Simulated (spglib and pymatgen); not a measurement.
Simulated powder pattern, Cu Kα, λ = 1.54184 Å (kinematic, ideal powder, no thermal factors, no anomalous dispersion; the 14 strongest lines at most, above 1 %, up to 2θ = 90°):

| 2θ (°) | I/Imax (%) |
|---|---|
| 22.28 | 3.1 |
| 25.23 | 28 |
| 33.91 | 100 |
| 44.46 | 35 |
| 45.46 | 11 |
| 51.81 | 4.0 |
| 52.70 | 7.7 |
| 57.07 | 22 |
| 65.47 | 22 |
| 70.61 | 3.1 |
| 75.08 | 19 |
| 76.55 | 9.1 |
| 81.88 | 5.9 |
| 88.08 | 3.7 |

### Question
Which structure gives this pattern?
A. YB4, P4/mbm (No. 127), a = b = 7.1041 Å, c = 4.0190 Å, α = β = γ = 90.00°
B. YSi2, P6/mmm (No. 191), a = b = 4.0755 Å, c = 3.9901 Å, α = β = 90.00°, γ = 120.00°
C. ErSi2, P6/mmm (No. 191), a = b = 4.0701 Å, c = 3.8615 Å, α = β = 90.00°, γ = 120.00°
D. YF3, P-3c1 (No. 165), a = b = 6.7593 Å, c = 6.9443 Å, α = β = 90.00°, γ = 120.00°

### Answer
B, YSi2, P6/mmm (No. 191), a = b = 4.0755 Å, c = 3.9901 Å, α = β = 90.00°, γ = 120.00°

Other candidates: YB4, DFT-relaxed, Materials Project mp-637; YF3, DFT-relaxed, Materials Project mp-1191736; ErSi2, DFT-relaxed, Materials Project mp-2145.

Coordinates from mp-2568 of the Materials Project (computed, not measured). Worked out with spglib and pymatgen to 0.01 Å.
